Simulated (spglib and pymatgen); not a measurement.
# MgV$_{2}$O$_{6}$: a form to analyse

MgV₂O₆: monoclinic, a = 9.7673 Å, b = 3.5353 Å, c = 7.0555 Å, α = 90.00°, β = 106.12°, γ = 90.00°.

Task: Give the spacings of the planes (3 -2 3) and (-1 2 1) and the angle between them.

Result: d(3 -2 3) = 1.198 Å, d(-1 2 1) = 1.704 Å, angle between normals 126.1°; both lie in the zone [-4 -3 2].

Task: Give the spacings of the planes (212) and (322) and the angle between them.

Result: d(212) = 2.010 Å, d(322) = 1.334 Å, angle between normals 15.7°; both lie in the zone [-2 2 1].

Task: Give the spacings of the planes (-1 0 1) and (3 0 -2) and the angle between them.

Result: d(-1 0 1) = 6.403 Å, d(3 0 -2) = 2.703 Å, angle between normals 164.8°; both lie in the zone [010].

The structure is the DFT-relaxed one (GGA, GGA+U or r2SCAN) of Materials Project entry mp-504510. By spglib and pymatgen, symprec 0.01 Å.
